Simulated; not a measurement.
Band structure of TiSi₂ (P1, 6 atoms in the cell).

```xyz
6
Lattice="0.0000 4.1340 4.2760 2.4001 0.0000 4.2760 2.4001 4.1340 0.0000" Properties=species:S:1:pos:R:3 pbc="T T T"
Ti     3.5143     6.2808     6.2617
Ti     2.5493     4.0766     4.2462
Si     1.1634     0.6197     2.1267
Si     1.2717     3.4056     2.1542
Si     2.2817     1.4130     4.2678
Si     2.4201     6.9413     4.4617
```

Method: PBE (plane waves, PAW).

Settings: kpoints.mp_grid.grid = 6 6 6; hamiltonian.xc = pbe; hamiltonian.pseudopotentials = {kind: paw} (the program's default PAW files); scf.occupations.method = cold; scf.occupations.width = 0.136 eV; kpoints.band_path.npoints = 10.

The starting cell comes from a database of published, mostly measured structures (it also holds non-ambient and calculated ones), without a prior relaxation at this level. Its atoms were displaced at random from the sites of space group no. 70. Spin polarisation is off.

Levels in eV from the Fermi level, bands 17 to 24:
```csv
point,17,18,19,20,21,22,23,24
Γ,-2.26,-1.90,-1.73,-1.36,-0.89,1.90,2.57,2.89
Y,-2.39,-2.06,-0.90,-0.78,0.97,1.40,2.76,2.94
T,-1.06,-0.97,-0.78,-0.13,0.77,1.03,1.86,2.56
Z,-1.64,-1.59,-1.13,-0.96,0.67,0.86,2.74,2.89
X,-1.45,-0.58,-0.01,0.31,0.66,1.10,1.65,2.56
A1,-1.92,-1.71,-1.33,-1.03,0.99,1.52,1.87,2.09
```

Bands cross the Fermi level along this path, so the cell is metallic at this level.

Keys are those of the program.
